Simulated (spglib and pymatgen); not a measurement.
Space group Pm-3m (No. 221); a = b = c = 3.723 Å, α = β = γ = 90.00°

```csv
atom,site,symmetry,x,y,z
Dy,1b,m-3m,0.5000,0.5000,0.5000
Cd,1a,m-3m,0.0000,0.0000,0.0000
```

In a 2×2×2 supercell of the conventional cell, repeated periodically, the Cd atom at (0.0000, 0.0000, 0.0000) of the first cell is removed; no atom relaxes.

Task: Give the symmetry of the changed crystal and its independent sites.

Result: Cubic, point group m-3m (order 48, from 48), Pearson symbol cP15. (No energy is implied.) Sites in one of the equivalent settings:

Space group Pm-3m (No. 221); a = b = c = 7.4459 Å, α = β = γ = 90.00°

| atom | site | symmetry | x | y | z |
|---|---|---|---|---|---|
| Dy | 8g | .3m | 0.2500 | 0.2500 | 0.2500 |
| Cd | 3d | 4/mm.m | 0.0000 | 0.0000 | 0.5000 |
| Cd | 3c | 4/mm.m | 0.0000 | 0.5000 | 0.5000 |
| Cd | 1b | m-3m | 0.5000 | 0.5000 | 0.5000 |

The structure is the DFT-relaxed one (GGA, GGA+U or r2SCAN) of Materials Project entry mp-770. By spglib and pymatgen, symprec 0.01 Å.
